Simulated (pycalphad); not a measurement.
**Phase fractions of Cr-91.2Zn (at.%)**

Source of the numbers: pycalphad with the COST 507 light-alloy database (1999); pressure 1 atm. No gas phase is included, though pure Zn would boil below 1027 °C. These are 1990s assessments: newer ones move some temperatures and phases. Phase fractions are per mole of atoms. Diffusion is slow at the low end, where real alloys seldom reach equilibrium.

| T (°C) | liquid | bcc | CRZN13 |
|---|---|---|---|
| 1027 | 1.000 | - | - |
| 977 | 0.986 | 0.014 | - |
| 927 | 0.970 | 0.030 | - |
| 877 | 0.957 | 0.043 | - |
| 827 | 0.947 | 0.053 | - |
| 777 | 0.939 | 0.061 | - |
| 727 | 0.932 | 0.068 | - |
| 677 | 0.927 | 0.073 | - |
| 627 | 0.922 | 0.078 | - |
| 577 | 0.919 | 0.081 | - |
| 527 | 0.917 | 0.083 | - |
| 477 | - | 0.018 | 0.982 |
| 427 | - | 0.018 | 0.982 |
| 377 | - | 0.018 | 0.982 |
| 327 | - | 0.018 | 0.982 |
| 277 | - | 0.018 | 0.982 |
| 227 | - | 0.018 | 0.982 |
| 177 | - | 0.018 | 0.982 |
| 127 | - | 0.018 | 0.982 |
| 77 | - | 0.018 | 0.982 |

Database names, with the compositions (at.%) that they take in these runs: CRZN13: Zn 93 Cr 7.
